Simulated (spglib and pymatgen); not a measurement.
# YbCuSb in P6₃/mmc

Space group P6₃/mmc (No. 194); a = b = 4.4541 Å, c = 7.9840 Å, α = β = 90.00°, γ = 120.00°

```csv
atom,site,symmetry,x,y,z
Yb,2a,-3m.,0.0000,0.0000,0.0000
Cu,2d,-6m2,0.6667,0.3333,0.2500
Sb,2c,-6m2,0.3333,0.6667,0.2500
```

In the conventional cell, repeated periodically, the Sb atom at (0.3333, 0.6667, 0.2500) of the first cell is removed; no atom relaxes.

### Question
Give the symmetry of the changed crystal and its independent sites.

### Answer
Hexagonal, point group -6m2 (order 12, from 24), Pearson symbol hP5. Sites in one of the equivalent settings:

Space group P-6m2 (No. 187); a = b = 4.454 Å, c = 7.984 Å, α = β = 90.00°, γ = 120.00°

```csv
atom,site,symmetry,x,y,z
Yb,2g,3m.,0.0000,0.0000,0.2500
Cu,1d,-6m2,0.3333,0.6667,0.5000
Cu,1e,-6m2,0.6667,0.3333,0.0000
Sb,1f,-6m2,0.6667,0.3333,0.5000
```

The structure is the DFT-relaxed one (GGA, GGA+U or r2SCAN) of Materials Project entry mp-9439. By spglib and pymatgen, symprec 0.01 Å.
